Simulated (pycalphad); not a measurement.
CALPHAD calculation (pycalphad, COST 507 light-alloy database (1999)), 1 atm. These are 1990s assessments: newer ones move some temperatures and phases. Not assessed as a whole: an extrapolation from subsystems, which can miss ternary compounds. Phase fractions are per mole of atoms. Kinetics are ignored, which matters at the lower temperatures.

Q: Give the equilibrium state of Al-7.203Cr-0.4002Mg (wt.%) at 450 K.

A: 
```
T = 450.00 K, P = 101325 Pa, N = 1 mol of atoms
G = -16747 J/mol, H = 525 J/mol, S = 38.38 J/(mol K)  (SER reference)
chemical potentials (J/mol): Al -13594, Cr -93459, Mg -26921
phase             fraction      x(Al)      x(Cr)      x(Mg)
FCC_A1              0.7098     0.9935   3.83e-06     0.0065
AL13CR2             0.2902     0.8667     0.1333       none
```

Q: Give the equilibrium state of Al-7.203Cr-0.4002Mg (wt.%) at 1090 K.

A: liquid, fraction 0.837, with 3.1 Cr, 0.49 Mg wt.%; AL11CR2, fraction 0.163, with 25.9 Cr, no Mg wt.%.

Database names, with the compositions (at.%) that they take in these runs: AL11CR2: Al 85 Cr 15; AL13CR2: Al 87 Cr 13. FCC_A1 is fcc. An entry "none" or "no" means that the model of the phase leaves that element out.
